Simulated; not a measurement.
Output of an unnamed-code run (abridged):

```
WARN basis.ecutwfc = 420 eV, the default
WARN dft: RAYON_NUM_THREADS=1 ignored (pool sized by the plan → 1); use --threads N
Pseudopotentials: kind: paw
Pseudopotential: Cu, paw, valence charge 19
Pseudopotential: Pd, paw, valence charge 18
Crystal: 8 atoms, lattice volume = 302.552 Å³
Basis set: ecut = 420 eV, 5913 PW (Γ), exchange–correlation on 64×90×200 points (8 copies of the dense FFT grid, shifted against one another)
Bands: 88, of which v1, the nominal top of the filled ones, is band 73 counted from 1 (72 counted from 0)
Symmetry: 8 space group operations
Space group: P4mm (ITA 99), of the structure as read, at distance tolerance 6.7e-5 Å
k-points: 21 of 100
Initial density: superposition of atomic densities (neutral atoms: chi_scale 0, normalization atom), corrected by the library's trained network
Initial wavefunctions: pseudopotential atomic-orbital guess
Eigensolver: davidson
Functional: x = pbe(κ = 0.804, μ = 0.2195149727645171), c = pbe(β = 0.06672455060314922)
SCF iter   1: F=—  HF=-55082.739455 eV  |F-HF|=—  |Δ(HF+E_count)|=         —  Δρ=6.86e-3  dr2=2.87e-1  ethr=1.77e-3  ⟨swp⟩=6.4  Hψ=7019  notcnv=0  defer=28
all-band conjugate gradients solve this SCF's bands
preconditioner: auto → LDOS
SCF iter   2: F=—  HF=-55082.730544 eV  |F-HF|=—  |Δ(HF+E_count)|=   8.91e-3  Δρ=3.86e-3  dr2=6.36e-2  ethr=1.97e-4  ⟨swp⟩=2.1  Hψ=2227  notcnv=0  defer=134
SCF iter   3: F=—  HF=-55082.733492 eV  |F-HF|=—  |Δ(HF+E_count)|=   2.95e-3  Δρ=3.12e-3  dr2=5.80e-2  ethr=4.36e-5  ⟨swp⟩=2.0  Hψ=2526  notcnv=0  defer=134
SCF iter   4: F=—  HF=-55082.729714 eV  |F-HF|=—  |Δ(HF+E_count)|=   3.78e-3  Δρ=1.88e-3  dr2=1.36e-2  ethr=3.97e-5  ⟨swp⟩=2.0  Hψ=2327  notcnv=0  defer=134
SCF iter   5: F=—  HF=-55082.729504 eV  |F-HF|=—  |Δ(HF+E_count)|=   2.11e-4  Δρ=6.77e-4  dr2=2.33e-3  ethr=9.29e-6  ⟨swp⟩=2.0  Hψ=2287  notcnv=0  defer=134
SCF iter   6: F=—  HF=-55082.729734 eV  |F-HF|=—  |Δ(HF+E_count)|=   2.31e-4  Δρ=3.66e-4  dr2=6.52e-4  ethr=1.60e-6  ⟨swp⟩=1.4  Hψ=1795  notcnv=0  defer=134
SCF iter   7: F=—  HF=-55082.729728 eV  |F-HF|=—  |Δ(HF+E_count)|=   6.36e-6  Δρ=2.61e-4  dr2=3.18e-4  ethr=4.47e-7  ⟨swp⟩=1.2  Hψ=1742  notcnv=0  defer=134
SCF iter   8: F=—  HF=-55082.729719 eV  |F-HF|=—  |Δ(HF+E_count)|=   9.22e-6  Δρ=1.51e-4  dr2=1.03e-4  ethr=2.18e-7  ⟨swp⟩=1.8  Hψ=1803  notcnv=0  defer=134
SCF iter   9: F=—  HF=-55082.729719 eV  |F-HF|=—  |Δ(HF+E_count)|=   4.88e-9  Δρ=6.46e-5  dr2=2.14e-5  ethr=7.03e-8  ⟨swp⟩=2.2  Hψ=2418  notcnv=0  defer=134
SCF iter  10: F=—  HF=-55082.729720 eV  |F-HF|=—  |Δ(HF+E_count)|=   1.45e-6  Δρ=3.65e-5  dr2=6.63e-6  ethr=1.47e-8  ⟨swp⟩=1.9  Hψ=2147  notcnv=0  defer=100
SCF iter  11: F=—  HF=-55082.729721 eV  |F-HF|=—  |Δ(HF+E_count)|=   5.22e-7  Δρ=1.61e-5  dr2=1.20e-6  ethr=4.54e-9  ⟨swp⟩=1.1  Hψ=1729  notcnv=0  defer=100
SCF iter  12: F=—  HF=-55082.729721 eV  |F-HF|=—  |Δ(HF+E_count)|=   1.11e-7  Δρ=8.61e-6  dr2=1.94e-7  ethr=8.21e-10  ⟨swp⟩=1.4  Hψ=1865  notcnv=0  defer=100
SCF iter  13: F=-55082.729721 eV  HF=-55082.729721 eV  |F-HF|=4.46e-8  |Δ(HF+E_count)|=   9.84e-9  Δρ=3.59e-6  dr2=4.02e-8  ethr=6.85e-11  ⟨swp⟩=12.8  Hψ=8044  notcnv=0
SCF 1 converged in 13 iterations: F = -55082.729721 eV  dr2 = 4.02e-8
SCF converged after 13 iterations
Free energy (F): -55082.729721 eV
Harris-Foulkes:  -55082.729721 eV  (|F-HF|=4.46e-8)
Internal energy: -55082.645709 eV  (E = F + TS)
E sigma→0 (E₀):  -55082.687715 eV
Entropy (-TS):   -0.084012 eV (-10.502 meV/atom)
Fermi energy:    3.992131 eV
--- Per-component energies (eV) ---
  E_band       = -3588.485630
  E_kinetic    = 3668.196491
  E_local      = -98318.093404  (includes V_loc(G=0)·N_el)
  E_nonlocal   = 2105.404101
  E_hartree    = 46673.156702
  E_xc         = -1174.386032
  E_vxc        = -1477.447244  (∫ρ·V_xc dr)
  E_paw        = -25845.731337  (= ΣΔE_a)
  E_vpaw       = -2912.861074  (= ΣTr[D̂ρ^β])
  E_aug_tail   = 0.001765  (compensation charges beyond the density's cutoff)
  E_ewald      = 17808.806004
  E_smearing   = -0.084012  (= −TS)
  E_closure    = 0.000000  (closes the sum)
  Σ components = -55082.729721   (vs F -55082.729721, Δ=0.00e0)
--- Forces (eV/Å), atoms counted from 1 ---
  atom   1  Cu    -0.00000000     0.00000000    -1.07528031
  atom   2  Cu     0.00000000     0.00000000     0.04655723
  atom   3  Pd     0.00000000    -0.00000000     0.09539627
  atom   4  Pd     0.00000000     0.00000000     0.84146903
  atom   5  Pd    -0.00000000     0.00000000     0.84146903
  atom   6  Pd    -0.00000000     0.00000000    -0.59432030
  atom   7  Pd     0.00000000     0.00000000    -0.07763643
  atom   8  Pd     0.00000000    -0.00000000    -0.07763643
  max |Σ_I F_I| component: 1.81e-5 eV/Å
--- Stress (GPa, compression-positive) ---
       -7.258535       0.000000       0.000000
        0.000000      -7.258535       0.000000
        0.000000       0.000000      -4.380572
  P = ⅓ Tr σ = -6.2992 GPa (-62.992 kbar)
  The stress holds the Pulay correction. Without it, at fixed plane waves, as pw.x and ABINIT print it: P = -6.3252 GPa
--- Band table (eV; the first three rows and the last of 21) ---
  k-point 0: bands = ["-107.4251", "-107.1235", "-79.7495", "-79.5685", "-79.5649", "-78.9915", "-78.9876", "-78.9302", "-64.8108", "-64.8108", "-64.7974", "-64.5420", "-64.5420", "-64.4799", "-45.5043", "-45.5043", "-45.4616", "-45.3115", [...]
  k-point 1: bands = ["-107.4251", "-107.1235", "-79.7495", "-79.5684", "-79.5650", "-78.9914", "-78.9877", "-78.9302", "-64.8108", "-64.8108", "-64.7974", "-64.5420", "-64.5420", "-64.4799", "-45.5042", "-45.5034", "-45.4629", "-45.3110", [...]
  k-point 2: bands = ["-107.4251", "-107.1235", "-79.7494", "-79.5682", "-79.5653", "-78.9912", "-78.9880", "-78.9302", "-64.8108", "-64.8108", "-64.7974", "-64.5420", "-64.5420", "-64.4799", "-45.5039", "-45.5009", "-45.4663", "-45.3096", [...]
  k-point 20: bands = ["-107.4250", "-107.1235", "-79.7486", "-79.5670", "-79.5670", "-78.9896", "-78.9896", "-78.9304", "-64.8108", "-64.8108", "-64.7974", "-64.5420", "-64.5420", "-64.4799", "-45.4929", "-45.4929", "-45.4919", "-45.3252", [...]
```

The structure:

```xyz
8
Lattice="4.5219 0.0000 0.0000 -4.5219 4.5219 0.0000 0.0000 0.0000 14.7963" Properties=species:S:1:pos:R:3 pbc="T T T"
Cu     0.0000     0.0000     9.7963
Cu     2.2610     2.2610     6.5988
Pd     0.0000     0.0000     6.5988
Pd     0.0000     2.2610     5.0000
Pd     2.2610     0.0000     5.0000
Pd     2.2610     2.2610     9.7963
Pd     2.2610     0.0000     8.1975
Pd     0.0000     2.2610     8.1975
```

### Question
Write an input that gives this output.

### Answer
Other spellings and defaults could give the same log, and not every line can be read from it. The input that was run (DFT, PBE, plane waves, default PAW files):

Input for the unnamed code:
```yaml
crystal:
  lattice:
    - [4.52192400, 0.00000000, 0.00000000]
    - [-4.52192400, 4.52192400, 0.00000000]
    - [0.00000000, 0.00000000, 14.79630000]
  atoms:
    - { symbol: Cu, position_ang: [0.00000000, 0.00000000, 9.79630471] }
    - { symbol: Cu, position_ang: [2.26096200, 2.26096200, 6.59879469] }
    - { symbol: Pd, position_ang: [0.00000000, 0.00000000, 6.59879469] }
    - { symbol: Pd, position_ang: [0.00000000, 2.26096200, 4.99999529] }
    - { symbol: Pd, position_ang: [2.26096200, 0.00000000, 4.99999529] }
    - { symbol: Pd, position_ang: [2.26096200, 2.26096200, 9.79630471] }
    - { symbol: Pd, position_ang: [2.26096200, 0.00000000, 8.19750531] }
    - { symbol: Pd, position_ang: [0.00000000, 2.26096200, 8.19750531] }
kpoints:
  mp_grid: { grid: [10, 10, 1] }
hamiltonian:
  xc: pbe
  pseudopotentials: { kind: paw }
scf:
  occupations: { method: gaussian, width: 0.0073 Ry }
output:
  forces: true
  eigenvalues: true
  stress: true
```

The starting cell was generated: these elements placed on a structure prototype, without a prior relaxation; it need not be a known phase or ordering of this composition. The slab is cut from that crystal, and its faces are unrelaxed. Spin polarisation is off. The two faces of this cut differ, and no dipole correction was used. Forces in this geometry exceed 1 eV/Å.

The unnamed code is a first-principles code.
